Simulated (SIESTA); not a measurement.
SIESTA run on FePt (P4mm, 2 atoms in the cell): self-consistent single point.

Level of theory: GGA PBE, numerical atomic orbitals DZP, PseudoDojo PBE standard norm-conserving potentials (rewritten from UPF to PSML) in SIESTA.

```xyz
2
Lattice="2.7336 0.0000 0.0000 0.0000 2.7336 0.0000 0.0000 0.0000 3.7285" Properties=species:S:1:pos:R:3 pbc="T T T"
Fe     0.0000     0.0000     0.0500
Pt     1.3668     1.3668     1.8643
```
Moments meant for the start (each program seeds them in its own way; μB, in the order of the atoms Fe Pt): 3.0 0.0.

Reference input (self-consistent single point, DFT, GGA PBE, numerical atomic orbitals DZP, PseudoDojo PBE standard norm-conserving potentials (rewritten from UPF to PSML)): XC.functional = GGA; XC.authors = PBE; potentials = PseudoDojo PBE standard; PAO.BasisSize = DZP; PAO.EnergyShift = 0.005 Ry; MeshCutoff = 400 Ry; kgrid.MonkhorstPack = 6 6 4; OccupationFunction = MP; OccupationMPOrder = 0; ElectronicTemperature = 100 meV; Spin = polarized; DM.InitSpin = [1 +3.00, 2 +0.00]. This run's input differs from it in these lines:

```diff
@@ -45,3 +45,6 @@
 SCF.Mixer.History            8
-SCF.DM.Tolerance             1.0E-04
+SCF.DM.Converge              false
+SCF.H.Converge               false
+SCF.FreeE.Converge           true
+SCF.FreeE.Tolerance          1.0E-12 eV
 Diag.ParallelOverK           true
```

Output, abridged:

```
        iscf     Eharris(eV)        E_KS(eV)     FreeEng(eV)     dDmax    Ef(eV) dHmax(eV)
   scf:    1    -6932.613800    -6955.623216    -6955.636573  0.542342 -2.155566 16.232275
     spin moment: {S} , |S| = {        0.0        0.0    2.63334 }     2.63334
   scf:    2    -6963.543089    -6961.721558    -6961.736051  0.215504 -2.385817  6.449789
     spin moment: {S} , |S| = {        0.0        0.0    3.12760 }     3.12760
   scf:    3    -6963.214887    -6962.499677    -6962.513946  0.059798 -2.689924  4.838205
     spin moment: {S} , |S| = {        0.0        0.0    3.22549 }     3.22549
   [... lines left out ...]
     spin moment: {S} , |S| = {        0.0        0.0    3.38885 }     3.38885
   scf:  148    -6963.570234    -6963.570234    -6963.583141  0.000000 -3.594800  0.000000
     spin moment: {S} , |S| = {        0.0        0.0    3.38885 }     3.38885
   scf:  149    -6963.570234    -6963.570234    -6963.583141  0.000000 -3.594800  0.000000
     spin moment: {S} , |S| = {        0.0        0.0    3.38885 }     3.38885
   scf:  150    -6963.570234    -6963.570234    -6963.583141  0.000000 -3.594800  0.000000
     spin moment: {S} , |S| = {        0.0        0.0    3.38885 }     3.38885
SCF_NOT_CONV: SCF did not converge in maximum number of steps (required).
SCF_NOT_CONV: SCF did not converge in maximum number of steps (required).
Geom step, scf iteration, dDmax, dHmax:    0   150      0.000000     0.000000
Geom step, scf iteration, dDmax, dHmax:    0   150      0.000000     0.000000

ABNORMAL_TERMINATION
ABNORMAL_TERMINATION
Stopping Program from Node:    0
Stopping Program from Node:    0
```

The run ended unconverged after 150 iterations. 

The starting cell has typed, rounded lattice constants, without a prior relaxation at this level. Its lattice was rescaled by up to half a per cent. One atom was moved a little off its site on purpose. Values carry the incompleteness of an atom-centred basis.

Cost on one core of a shared machine: roughly 3 min.
